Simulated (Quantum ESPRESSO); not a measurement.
```xyz
4
Lattice="1.7244 0.9956 6.0544 -1.7244 0.9956 6.0544 0.0000 -1.9911 6.0544" Properties=species:S:1:pos:R:3 pbc="T T T"
O      0.0000     0.0000    13.3077
O      0.0000     0.0000     4.8555
K      0.0000     0.0000     9.0816
Tl     0.0000     0.0000     0.0000
```

Cell and atoms were relaxed with PBEsol from Materials Project entry mp-8175, within its symmetry.

Q: What does PBE (stringent potentials; Quantum ESPRESSO, PseudoDojo norm-conserving, 92 Ry, scalar-relativistic) give for the electronic structure near the Fermi level?

A: The PBE gap is indirect, 1.03 eV, from Z to Γ; the smallest direct gap is 1.15 eV. Another valence extremum on the path lies within 0.02 eV, too close to call. Spin-orbit coupling is left out; with 6p states at a band edge it can lower the gap by many tenths of an eV, most of a small gap.

The structure is a Materials Project entry; no match was found in the copy of COD used, and its stability was not checked.
